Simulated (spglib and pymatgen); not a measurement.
# Sn₂Bi₂O₇: a form to analyse

Space group Fd-3m, origin choice 1 (No. 227); a = 10.6220 Å, b = 10.6220 Å, c = 10.6220 Å, α = 90.00°, β = 90.00°, γ = 90.00°

```csv
atom,site,symmetry,x,y,z
Sn,16c,.-3m,0.1250,0.1250,0.1250
Bi,16d,.-3m,0.6250,0.6250,0.6250
O,8b,-43m,0.5000,0.5000,0.5000
O,48f,2.mm,0.0000,0.0000,0.2065
```

Q: List the strongest reflections for Ag Kα radiation (λ = 0.560885 Å).

A: Simulated powder pattern, Ag Kα, λ = 0.560885 Å (kinematic, ideal powder, no thermal factors, no anomalous dispersion; the 30 strongest lines at most, above 1 %, up to 2θ = 30°):

| 2θ (°) | d (Å) | I/Imax (%) | hkl |
|---|---|---|---|
| 5.24 | 6.133 | 6.4 | (111) |
| 10.05 | 3.203 | 3.7 | (311) |
| 10.50 | 3.066 | 100 | (222) |
| 12.12 | 2.656 | 38 | (400) |
| 13.22 | 2.437 | 6.5 | (331) |
| 15.77 | 2.044 | 3.2 | (511)+(333) |
| 17.18 | 1.878 | 52 | (440) |
| 17.97 | 1.795 | 2.9 | (531) |
| 20.17 | 1.601 | 54 | (622) |
| 21.08 | 1.533 | 14 | (444) |
| 21.74 | 1.487 | 1.7 | (711)+(551) |
| 23.40 | 1.383 | 1.6 | (553)+(731) |
| 24.39 | 1.328 | 8.9 | (800) |
| 24.96 | 1.298 | 1.4 | (733) |
| 26.43 | 1.227 | 1.4 | (751)+(555) |
| 26.61 | 1.218 | 24 | (662) |
| 27.32 | 1.188 | 20 | (840) |
| 27.84 | 1.166 | 1.7 | (753)+(911) |
| 29.98 | 1.084 | 17 | (844) |

The structure is the DFT-relaxed one (GGA, GGA+U or r2SCAN) of Materials Project entry mp-23372. (spglib and pymatgen; tolerance 0.01 Å.)
